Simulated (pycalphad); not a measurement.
Source of the numbers: pycalphad with the COST 507 light-alloy database (1999); pressure 1 atm. The database dates from 1999; later assessments differ in places, in temperatures and in the compounds included. The system is extrapolated from its subsystems; higher-order compounds may be missing. Phase fractions are per mole of atoms.

Give the equilibrium state of Al-0.9024Cu-12.21Zn-10.41Mg (wt.%) at 740 K.

FCC_A1, fraction 0.758, with 0.33 Cu, 6.4 Zn, 6.7 Mg wt.%; LIQUID, fraction 0.242, with 2.5 Cu, 28.1 Zn, 20.6 Mg wt.%.

Give the equilibrium state of Al-0.9024Cu-12.21Zn-10.41Mg (wt.%) at 700 K.

FCC_A1, fraction 0.826, with 0.53 Cu, 4.5 Zn, 6.1 Mg wt.%; TAU, fraction 0.171, with 2.0 Cu, 41.2 Zn, 26.6 Mg wt.%; LAVES_C14, fraction 0.003, with 20.2 Cu, 42.8 Zn, 19.6 Mg wt.%.

Database names, with the compositions (at.%) that they take in these runs: TAU: Al 39-52 Mg 38 Zn 3-23 Cu 0-5; LAVES_C14: Mg 33 Al 27 Zn 26 Cu 13. FCC_A1 is fcc.
